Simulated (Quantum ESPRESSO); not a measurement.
```xyz
10
Lattice="0.0000 5.3672 5.2078 5.3672 0.0000 5.2078 5.3672 5.3672 0.0000" Properties=species:S:1:pos:R:3 pbc="T T T"
Rb     8.0508     8.0508     7.8117
Rb     2.6836     2.6836     2.6039
Li     5.3672     5.3672     5.2078
Bi     0.0000     0.0000     0.0000
Cl     2.7216     5.3672     5.2078
Cl     8.0128     5.3672     5.2078
Cl     5.3672     2.7216     5.2078
Cl     5.3672     8.0128     5.2078
Cl     5.3672     5.3672     2.7061
Cl     5.3672     5.3672     7.7095
```
The cell was made here from a computed Materials Project entry: strained by -2 % along the cube axis and by +1 % across it, atoms relaxed (PBE without dispersion, pw.x of a modified build of Quantum ESPRESSO, symmetry kept). The parent is Rb2LiBiCl6 in Fm-3m; whether this form has been observed was not checked. Stability against distortions was not tested.

A lattice sum over point charges, one formal value an element (Rb +1, Li +1, Bi +3, Cl -1), with no Sternheimer factor, costs far less than a self-consistent run. Taken along the main axis of each site's self-consistent tensor, it gives:

| site | V along that axis, point charges (a.u.) |
|---|---|
| Bi (atom 4) | -0.001 |
| Cl1 (atoms 5, 6, 7, 8) | 0.039 |
| Cl2 (atoms 9, 10) | 0.044 |

**Question.** How do the values of PBE PAW (JTH datasets; density from pw.x of Quantum ESPRESSO, gradients reconstructed from it by a script) compare?

**Answer.** 
```csv
site,"Vzz, PAW (a.u.)",PAW over point charges
Bi,0.052,–
Cl1,1.037,27
Cl2,1.061,24
```
  Cores are frozen. Against all-electron runs on small test molecules, this scheme's |Vzz| missed by −3 to −9 % on Cl. Bi had no test against all-electron runs. Spin–orbit coupling is left out, a limit on Bi.
